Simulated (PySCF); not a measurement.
Gas-phase reaction: 2 AlHCl2 + 2 O ⇌ Al2O2 + 2 H + 4 Cl

Energies from PySCF, thermal terms from the rigid-rotor harmonic-oscillator model, ideal gas at 1 bar. † marks an energy on the PBE0/def2-TZVP geometry and frequencies; other levels use their own. CCSD(T) freezes the core. Open shells (unrestricted): O (multiplicity 3), H (multiplicity 2), Cl (multiplicity 2); the rest are closed-shell singlets. Spin-orbit splitting is ignored; it lowers the true energy and changes the entropy of O, Cl. B3LYP is the form with VWN-RPA correlation. AlHCl2: computed as isolated molecules; such fragments, hydroxides, amides, oligomers or adducts are transient or little studied in the gas. CCSD(T) isn't extrapolated to the basis-set limit. Strong static correlation: Al2O2. Warning, large T1 diagnostic: Al2O2 (CCSD(T)/def2-TZVPP†).

| level | ΔH°(298 K), kJ |
|---|---|
| B3LYP/def2-TZVP† | 763 |
| BLYP/def2-TZVP† | ___ |
| CCSD(T)/def2-TZVPP† | 768 |
| HF/def2-TZVP† | ___ |
| M06-2X/def2-TZVP† | ___ |
| PBE0/def2-QZVP† | 804 |
| PBE0/def2-SVP† | 836 |
| PBE0/def2-TZVP | ___ |

**Question.** What belongs in the gaps?

**Answer.** 
- BLYP/def2-TZVP†, ΔH°(298 K), kJ: 675
- HF/def2-TZVP†, ΔH°(298 K), kJ: 991
- M06-2X/def2-TZVP†, ΔH°(298 K), kJ: 806
- PBE0/def2-TZVP, ΔH°(298 K), kJ: 809
